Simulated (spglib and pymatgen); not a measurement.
Film: SrAl4, I4/mmm (No. 139), a = b = 4.4442 Å, c = 11.2101 Å, α = β = γ = 90.00°.

Substrate: Cu, Fm-3m (No. 225), a = b = c = 3.5774 Å, α = β = γ = 90.00°; face (110).

### Question
How well do low-index faces of SrAl4 match Cu (110)? Give a small common cell within about 3 % in length and 1 % in angle.

### Answer
This is not unique; one that fits is lattice matching after Zur and McGill, cells up to 250 Å², about 3 % in length and 1 % in angle, strain as put on the film; geometry alone, chemistry at the interface ignored.

```tsv
film face	film meshes	substrate meshes	area (Å²)	side 1 (Å)	side 2 (Å)	angle (°)	strain 1 (%)	strain 2 (%)
(001)	7	15	135.7	4.38	30.98	90.0	-1.4	-0.4
(100)	5	27	244.3	4.38	55.77	90.0	-1.4	-0.5
(110)	4	15	135.7	6.20	21.91	90.0	-1.4	-2.3
(101)	2	6	54.3	4.38	12.39	90.0	-1.4	+2.8
```

Cu: Structure: Materials Project mp-30, relaxed with DFT.

Coordinates from mp-2775 of the Materials Project (computed, not measured). By spglib and pymatgen, symprec 0.01 Å.
